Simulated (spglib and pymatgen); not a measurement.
LaMnSbO: tetragonal, a = 4.3201 Å, b = 4.3201 Å, c = 9.7294 Å, α = 90.00°, β = 90.00°, γ = 90.00°.

Give the spacings of the planes (2 0 -1) and (-1 3 -2) and the angle between them.

d(2 0 -1) = 2.109 Å, d(-1 3 -2) = 1.315 Å, angle between normals 103.8°; both lie in the zone [356].

Give the spacings of the planes (1 -1 3) and (2 0 -1) and the angle between them.

d(1 -1 3) = 2.224 Å, d(2 0 -1) = 2.109 Å, angle between normals 69.3°; both lie in the zone [172].

Compute d for (320) and (332) and their interplanar angle.

d(320) = 1.198 Å, d(332) = 0.997 Å, angle between normals 16.3°; both lie in the zone [4 -6 3].

Structure: Materials Project mp-18745, relaxed with DFT. Analysis: spglib and pymatgen, 0.01 Å.
